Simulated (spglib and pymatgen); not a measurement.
Simulated powder pattern, Cu Kα, λ = 1.54184 Å (kinematic, ideal powder, no thermal factors, no anomalous dispersion; the 14 strongest lines at most, above 1 %, up to 2θ = 90°):

```tsv
2θ (°)	I/Imax (%)
16.92	41
17.91	19
19.06	26
24.25	45
26.61	47
26.87	71
29.21	80
29.88	57
38.68	100
39.21	32
41.21	28
44.23	36
45.64	56
51.18	30
```

Q: Pick the candidate that matches the pattern.
A) Si2H2S3, P-42₁c (No. 114), a = b = 7.8930 Å, c = 8.8693 Å, α = β = γ = 90.00°
B) SiHg4S6, Cc (No. 9), a = 12.6687 Å, b = 7.2782 Å, c = 12.6797 Å, α = γ = 90.00°, β = 110.33°
C) Ca2SiS4, Pnma (No. 62), a = 13.6396 Å, b = 8.1917 Å, c = 6.2185 Å, α = β = γ = 90.00°
D) Ca4Si3Pd4, C2/c (No. 15), a = 20.8795 Å, b = 5.6914 Å, c = 7.8170 Å, α = γ = 90.00°, β = 109.25°

A: C, Ca2SiS4, Pnma (No. 62), a = 13.6396 Å, b = 8.1917 Å, c = 6.2185 Å, α = β = γ = 90.00°

Other candidates: Si2H2S3, DFT-relaxed, Materials Project mp-28090; SiHg4S6, DFT-relaxed, Materials Project mp-17948; Ca4Si3Pd4, DFT-relaxed, Materials Project mp-17185.

Structure: Materials Project mp-1194033, relaxed with DFT. Analysis: spglib and pymatgen, 0.01 Å.
